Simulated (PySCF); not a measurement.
Gas-phase reaction: AlOCl + O₂ + 4 Cl₂ + 2 AlH₃ ⇌ 3 AlCl₃.H₂O

Computed with PySCF (xtb for GFN2) and rigid-rotor harmonic-oscillator thermochemistry at 1 bar. † marks an energy on the PBE0/def2-TZVP geometry and frequencies; other levels use their own. MP2 and CCSD(T) freeze the core. Open shells (unrestricted): O₂ (multiplicity 3); the rest are closed-shell singlets. GFN2 has no spin-polarisation term. Adducts (AlCl₃.H₂O) have no counterpoise correction, and HF, PBE, BLYP, B3LYP and PBE0 lack dispersion. AlH₃, AlCl₃.H₂O: computed as isolated molecules; such fragments, hydroxides, amides, oligomers or adducts are transient or little studied in the gas. MP2 isn't extrapolated to the basis-set limit. CCSD(T) isn't extrapolated to the basis-set limit. Warning, large T1 diagnostic: AlOCl (CCSD(T)/def2-SVP†).

GFN2-xTB gives ΔH°(298 K) = -2332 kJ.

What do LDA/def2-TZVP†, MP2/def2-TZVPP†, CCSD(T)/def2-SVP† give?

LDA/def2-TZVP†: -2837 kJ; MP2/def2-TZVPP†: -2934 kJ; CCSD(T)/def2-SVP†: -2887 kJ. For scale, ΔH°(298 K) is -2332 kJ at this level, -2816 kJ at ωB97M-V/def2-TZVP†, and runs from -2994 to -2332 kJ over the 20 levels computed († marks an energy on the PBE0/def2-TZVP geometry).
